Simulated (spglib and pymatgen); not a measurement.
Space group C2/c (No. 15); a = 11.6026 Å, b = 4.5073 Å, c = 4.9896 Å, α = γ = 90.00°, β = 97.57°

```json
[
 {"atom": "Fe", "site": "8f", "symmetry": "1", "x": "0.0984", "y": "0.0834", "z": "0.4170"},
 {"atom": "Fe", "site": "8f", "symmetry": "1", "x": "0.2857", "y": "0.0819", "z": "0.1894"},
 {"atom": "Fe", "site": "4e", "symmetry": "2", "x": "0.0000", "y": "0.5672", "z": "0.2500"},
 {"atom": "C", "site": "8f", "symmetry": "1", "x": "0.1131", "y": "0.3145", "z": "0.0787"}
]
```

Problem. Do the factor-group analysis of the Γ-point phonons.

Solution. Point group 2/m, 14 atoms in the primitive cell, 42 modes. Γ = 10Ag + 11Bg + 10Au + 11Bu. Acoustic: Au + 2Bu. IR active: 9Au + 9Bu. Raman active: 10Ag + 11Bg. Silent: none. (Labels as in phonopy's character tables, standard setting.)

Problem. Which tensor components does the point group allow?

Solution. 
```
Quantity                                                                                                     Value
------------------------  ----------------------------------------------------------------------------------------
Point group                                                                                                    2/m
Centre of inversion                                                                                            yes
Chiral (Sohncke) group                                                                                          no
Spontaneous polarisation                                                                                 forbidden
Dielectric tensor                                                       4 independent; non-zero ε11, ε22, ε33, ε13
Piezoelectric tensor                                                                                      all zero
Elastic tensor            13 independent; non-zero C11, C12, C13, C15, C22, C23, C25, C33, C35, C44, C46, C55, C66
```

(Cartesian frame: b along y, a along x; Voigt indices.)

The structure is the DFT-relaxed one (GGA, GGA+U or r2SCAN) of Materials Project entry mp-2794. By spglib and pymatgen, symprec 0.01 Å.
